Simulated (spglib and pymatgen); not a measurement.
## Yb5Ge3: a form to analyse

A powder of Yb5Ge3 is hexagonal.

Simulated powder pattern, Cu Kα, λ = 1.54184 Å (kinematic, ideal powder, no thermal factors, no anomalous dispersion; the 18 strongest lines at most, above 1 %, up to 2θ = 90°):

```json
[
 {"2θ (°)": "11.58", "I/Imax (%)": "12"},
 {"2θ (°)": "23.28", "I/Imax (%)": "16"},
 {"2θ (°)": "24.41", "I/Imax (%)": "25"},
 {"2θ (°)": "27.52", "I/Imax (%)": "10"},
 {"2θ (°)": "29.95", "I/Imax (%)": "20"},
 {"2θ (°)": "30.97", "I/Imax (%)": "24"},
 {"2θ (°)": "33.98", "I/Imax (%)": "57"},
 {"2θ (°)": "34.34", "I/Imax (%)": "100"},
 {"2θ (°)": "35.24", "I/Imax (%)": "74"},
 {"2θ (°)": "50.02", "I/Imax (%)": "28"},
 {"2θ (°)": "51.53", "I/Imax (%)": "11"},
 {"2θ (°)": "52.93", "I/Imax (%)": "17"},
 {"2θ (°)": "54.21", "I/Imax (%)": "15"},
 {"2θ (°)": "55.87", "I/Imax (%)": "17"},
 {"2θ (°)": "56.82", "I/Imax (%)": "11"},
 {"2θ (°)": "62.66", "I/Imax (%)": "15"},
 {"2θ (°)": "68.65", "I/Imax (%)": "22"},
 {"2θ (°)": "70.09", "I/Imax (%)": "14"}
]
```

Task: Assign Miller indices and find the cell.

Result: Centring P, a = b = 8.8227 Å, c = 6.4818 Å, α = β = 90.00°, γ = 120.00°. Lines: 11.58° (1 0 -1 0), 23.28° (2 0 -2 0), 24.41° (1 1 -2 1), 27.52° (0002), 29.95° (1 0 -1 2), 30.97° (2 1 -3 0), 33.98° (2 1 -3 1), 34.34° (1 1 -2 2), 35.24° (3 0 -3 0), 50.02° (2 2 -4 2), 51.53° (3 1 -4 2), 52.93° (2 1 -3 3), 54.21° (3 2 -5 1), 55.87° (4 0 -4 2), 56.82° (0004), 62.66° (4 1 -5 2), 68.65° (3 0 -3 4), 70.09° (5 1 -6 1). The structure behind the pattern has space group P6₃/mcm (No. 193); the lines alone need not fix it.

The structure is the DFT-relaxed one (GGA, GGA+U or r2SCAN) of Materials Project entry mp-11595. Worked out with spglib and pymatgen to 0.01 Å.
